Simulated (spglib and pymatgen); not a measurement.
This cell was written in a non-standard basis with a shifted origin.

```cif
data_As12Sc20
_chemical_formula_sum 'As12 Sc20'
_space_group_name_H-M_alt 'P 1'
_space_group_IT_number 1
_cell_length_a 13.50027
_cell_length_b 8.15646
_cell_length_c 15.32680
_cell_angle_alpha 57.848
_cell_angle_beta 28.258
_cell_angle_gamma 52.831
loop_
_space_group_symop_operation_xyz
  'x, y, z'
loop_
_atom_site_label
_atom_site_type_symbol
_atom_site_fract_x
_atom_site_fract_y
_atom_site_fract_z
_atom_site_occupancy
As1 As 0.40370 0.86386 0.26087 1
As2 As 0.60284 0.75828 0.40795 1
As3 As 0.94798 0.41314 0.90795 1
As4 As 0.60284 0.27700 0.40795 1
As5 As 0.72910 0.77700 0.78169 1
As6 As 0.27338 0.32628 0.42877 1
As7 As 0.07424 0.43186 0.28169 1
As8 As 0.23580 0.36386 0.92877 1
As9 As 0.07424 0.91314 0.28169 1
As10 As 0.72910 0.25828 0.78169 1
As11 As 0.94798 0.93186 0.90795 1
As12 As 0.44128 0.82628 0.76087 1
Sc1 Sc 0.07688 0.11286 0.03520 1
Sc2 Sc 0.95140 0.56706 0.50997 1
Sc3 Sc 0.87220 0.34094 0.31529 1
Sc4 Sc 0.45764 0.61286 0.15444 1
Sc5 Sc 0.86394 0.34920 0.81529 1
Sc6 Sc 0.39357 0.63881 0.99605 1
Sc7 Sc 0.21944 0.97030 0.53520 1
Sc8 Sc 0.45764 0.21984 0.15444 1
Sc9 Sc 0.81314 0.84094 0.87435 1
Sc10 Sc 0.60020 0.07728 0.65444 1
Sc11 Sc 0.39538 0.12308 0.00997 1
Sc12 Sc 0.80488 0.84920 0.37435 1
Sc13 Sc 0.60020 0.47030 0.65444 1
Sc14 Sc 0.28170 0.06706 0.67967 1
Sc15 Sc 0.21944 0.57728 0.53520 1
Sc16 Sc 0.69603 0.13881 0.19359 1
Sc17 Sc 0.07688 0.71984 0.03520 1
Sc18 Sc 0.28351 0.55133 0.69359 1
Sc19 Sc 0.72568 0.62308 0.17967 1
Sc20 Sc 0.98105 0.05133 0.49605 1
```

**Question.** Determine the space group and list the independent atoms.

**Answer.** Orthorhombic, point group mmm, Pearson symbol oP32; the primitive cell holds 32 atoms. Sites, in one of the equivalent choices of origin:

Space group Pnma (No. 62); a = 10.758 Å, b = 8.156 Å, c = 7.256 Å, α = 90.00°, β = 90.00°, γ = 90.00°

```tsv
atom	site	symmetry	x	y	z
Sc	8d	1	0.4287	0.0535	0.3096
Sc	4c	.m.	0.2220	0.7500	0.1652
Sc	4c	.m.	0.0041	0.7500	0.4705
Sc	4c	.m.	0.2063	0.2500	0.1512
As	4c	.m.	0.0188	0.2500	0.9160
As	8d	1	0.1726	0.0094	0.4369
```

Coordinates from mp-505002 of the Materials Project (computed, not measured). Worked out with spglib and pymatgen to 0.01 Å.
